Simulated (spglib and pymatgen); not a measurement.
## NbTe₂ in C2/m

Space group C2/m (No. 12); a = 15.068 Å, b = 3.701 Å, c = 9.607 Å, α = 90.00°, β = 111.45°, γ = 90.00°

```
atom  site  symmetry       x       y       z
----  ----  --------  ------  ------  ------
Nb      2a       2/m  0.0000  0.0000  0.0000
Nb      4i         m  0.1383  0.5000  0.2896
Te      4i         m  0.1464  0.5000  0.0154
Te      4i         m  0.2938  0.0000  0.3824
Te      4i         m  0.0061  0.0000  0.3041
```

**Question.** What layers does a cut along (010) meet, and what is the surface unit cell?

**Answer.** Surface mesh 9.607 Å × 14.610 Å, angle 106.3°, area 134.73 Å². The stacking repeats (up to a lateral shift) every 1.850 Å. Layers (atoms within 0.1 Å grouped), per mesh:

```json
[
 {"layer": "1", "height (Å)": "0.00", "atoms": "Nb3 Te6", "gap to next (Å)": "1.85"}
]
```

The structure is the DFT-relaxed one (GGA, GGA+U or r2SCAN) of Materials Project entry mp-11675. Analysis: spglib and pymatgen, 0.01 Å.
